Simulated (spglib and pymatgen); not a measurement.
Space group F-43m (No. 216); a = 8.016 Å, b = 8.016 Å, c = 8.016 Å, α = 90.00°, β = 90.00°, γ = 90.00°

```json
[
 {"atom": "Sr", "site": "4c", "symmetry": "-43m", "x": "0.2500", "y": "0.2500", "z": "0.2500"},
 {"atom": "Eu", "site": "4d", "symmetry": "-43m", "x": "0.7500", "y": "0.7500", "z": "0.7500"},
 {"atom": "Mg", "site": "4a", "symmetry": "-43m", "x": "0.0000", "y": "0.0000", "z": "0.0000"},
 {"atom": "W", "site": "4b", "symmetry": "-43m", "x": "0.5000", "y": "0.5000", "z": "0.5000"},
 {"atom": "O", "site": "24f", "symmetry": "2.mm", "x": "0.0000", "y": "0.0000", "z": "0.2564"}
]
```

### Question
Describe the stacking of atomic layers parallel to (001) and the surface mesh of an ideal cut.

### Answer
Surface mesh 5.668 Å × 5.668 Å, angle 90.0°, area 32.13 Å². The stacking repeats (up to a lateral shift) every 4.008 Å. Layers (atoms within 0.1 Å grouped), per mesh:

| layer | height (Å) | atoms | formal charge | gap to next (Å) |
|---|---|---|---|---|
| 1 | 0.05 | O2 Eu Sr | 0 | 2.00 |
| 2 | 2.06 | Mg O4 W | 0 | 2.00 |

With formal charges Sr +2, Eu +2, Mg +2, W +6, O -2: every layer is neutral, Tasker type I (non-polar).

Structure: Materials Project mp-1518310, relaxed with DFT. Worked out with spglib and pymatgen to 0.01 Å.
